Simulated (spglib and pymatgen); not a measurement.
# BaTb2O4: a form to analyse

BaTb2O4: orthorhombic, a = 10.4633 Å, b = 3.4806 Å, c = 12.1743 Å, α = 90.00°, β = 90.00°, γ = 90.00°.

Give the spacings of the planes (0 2 -1) and (-1 1 2) and the angle between them.

d(0 2 -1) = 1.723 Å, d(-1 1 2) = 2.903 Å, angle between normals 40.7°; both lie in the zone [512].

Give the spacings of the planes (1 1 -1) and (-2 -1 3) and the angle between them.

d(1 1 -1) = 3.187 Å, d(-2 -1 3) = 2.358 Å, angle between normals 155.5°; both lie in the zone [2 -1 1].

Compute d for (103) and (-1 2 0) and their interplanar angle.

d(103) = 3.784 Å, d(-1 2 0) = 1.717 Å, angle between normals 93.4°; both lie in the zone [-6 -3 2].

The structure is the DFT-relaxed one (GGA, GGA+U or r2SCAN) of Materials Project entry mp-18258. Worked out with spglib and pymatgen to 0.01 Å.
